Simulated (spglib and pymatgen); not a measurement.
# Bi: a form to analyse

Space group P2₁/m (No. 11); a = 4.613 Å, b = 4.578 Å, c = 6.812 Å, α = 90.00°, β = 102.82°, γ = 90.00°

| atom | site | symmetry | x | y | z |
|---|---|---|---|---|---|
| Bi | 2e | m | 0.1443 | 0.7500 | 0.2148 |
| Bi | 2e | m | 0.6772 | 0.2500 | 0.3179 |

Q: Which lines does a powder of this crystal give with Cu Kα radiation (λ = 1.54184 Å)?

A: Simulated powder pattern, Cu Kα, λ = 1.54184 Å (kinematic, ideal powder, no thermal factors, no anomalous dispersion; the 30 strongest lines at most, above 1 %, up to 2θ = 90°):

```json
[
 {"2θ (°)": "26.84", "I/Imax (%)": "47", "hkl": "(002)"},
 {"2θ (°)": "27.81", "I/Imax (%)": "100", "hkl": "(110)"},
 {"2θ (°)": "28.93", "I/Imax (%)": "46", "hkl": "(-1 1 1)"},
 {"2θ (°)": "29.68", "I/Imax (%)": "8.3", "hkl": "(-1 0 2)"},
 {"2θ (°)": "32.87", "I/Imax (%)": "15", "hkl": "(111)"},
 {"2θ (°)": "33.33", "I/Imax (%)": "31", "hkl": "(012)"},
 {"2θ (°)": "35.70", "I/Imax (%)": "28", "hkl": "(-1 1 2)"},
 {"2θ (°)": "37.04", "I/Imax (%)": "14", "hkl": "(102)"},
 {"2θ (°)": "39.34", "I/Imax (%)": "25", "hkl": "(-2 0 1)"},
 {"2θ (°)": "39.37", "I/Imax (%)": "29", "hkl": "(020)"},
 {"2θ (°)": "41.26", "I/Imax (%)": "8.6", "hkl": "(-1 0 3)"},
 {"2θ (°)": "42.15", "I/Imax (%)": "22", "hkl": "(112)"},
 {"2θ (°)": "45.35", "I/Imax (%)": "10", "hkl": "(201)"},
 {"2θ (°)": "45.97", "I/Imax (%)": "9.1", "hkl": "(-1 1 3)"},
 {"2θ (°)": "48.29", "I/Imax (%)": "20", "hkl": "(022)"},
 {"2θ (°)": "51.06", "I/Imax (%)": "7.1", "hkl": "(-2 0 3)"},
 {"2θ (°)": "55.13", "I/Imax (%)": "10", "hkl": "(-2 1 3)"},
 {"2θ (°)": "55.16", "I/Imax (%)": "9.0", "hkl": "(122)"},
 {"2θ (°)": "56.87", "I/Imax (%)": "18", "hkl": "(-2 2 1)"},
 {"2θ (°)": "58.34", "I/Imax (%)": "6.4", "hkl": "(-1 2 3)"},
 {"2θ (°)": "59.19", "I/Imax (%)": "14", "hkl": "(014)"},
 {"2θ (°)": "61.58", "I/Imax (%)": "8.6", "hkl": "(221)"},
 {"2θ (°)": "63.86", "I/Imax (%)": "14", "hkl": "(-3 1 1)"},
 {"2θ (°)": "63.92", "I/Imax (%)": "6.8", "hkl": "(104)"},
 {"2θ (°)": "64.49", "I/Imax (%)": "9.9", "hkl": "(130)"},
 {"2θ (°)": "66.32", "I/Imax (%)": "6.6", "hkl": "(-2 2 3)"},
 {"2θ (°)": "70.45", "I/Imax (%)": "7.1", "hkl": "(311)"},
 {"2θ (°)": "77.72", "I/Imax (%)": "8.0", "hkl": "(124)"},
 {"2θ (°)": "77.80", "I/Imax (%)": "8.2", "hkl": "(-2 1 5)"},
 {"2θ (°)": "82.58", "I/Imax (%)": "5.6", "hkl": "(-1 2 5)"}
]
```

Coordinates from mp-1067758 of the Materials Project (computed, not measured). Worked out with spglib and pymatgen to 0.01 Å.
